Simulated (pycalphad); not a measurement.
CALPHAD calculation (pycalphad, COST 507 light-alloy database (1999)), 1 atm. No gas phase is included, though pure Zn would boil below 1177 °C. The database dates from 1999; later assessments differ in places, in temperatures and in the compounds included. Diffusion is slow at the low end, where real alloys seldom reach equilibrium.

**Question.** How does the equilibrium phase assembly of Cu-0.36Zn (at.%) change on cooling from 1177 °C to 77 °C?

**Answer.** 
```csv
T (°C),phases above,phases below
1083.4,LIQUID,FCC_A1 + LIQUID
1082.9,FCC_A1 + LIQUID,FCC_A1
```
Changes were sought between steps of 50 K, so a narrower field can be missed.

FCC_A1 is fcc.
